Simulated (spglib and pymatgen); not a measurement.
# ErMgTl in P-62m

Space group P-62m (No. 189); a = 7.4499 Å, b = 7.4499 Å, c = 4.6045 Å, α = 90.00°, β = 90.00°, γ = 120.00°

```csv
atom,site,symmetry,x,y,z
Er,3f,m2m,0.0000,0.5684,0.0000
Mg,3g,m2m,0.7569,0.7569,0.5000
Tl,2d,-6..,0.3333,0.6667,0.5000
Tl,1a,-62m,0.0000,0.0000,0.0000
```

In the conventional cell, repeated periodically, the Mg atom at (0.7569, 0.7569, 0.5000) of the first cell is removed; no atom relaxes.

Task: What space group results, and how do the sites split?

Result: Orthorhombic, point group mm2 (order 4, from 12), Pearson symbol oS16. (No energy is implied.) Sites in one of the equivalent settings:

Space group Amm2 (No. 38); a = 4.604 Å, b = 12.904 Å, c = 7.450 Å, α = β = γ = 90.00°

```csv
atom,site,symmetry,x,y,z
Er,4d,m..,0.0000,0.2842,0.2842
Er,2a,mm2,0.0000,0.0000,0.4316
Mg,4e,m..,0.5000,0.1216,0.1216
Tl,4e,m..,0.5000,0.1667,0.5000
Tl,2a,mm2,0.0000,0.0000,0.0000
```

Structure: Materials Project mp-1205770, relaxed with DFT. Analysis: spglib and pymatgen, 0.01 Å.
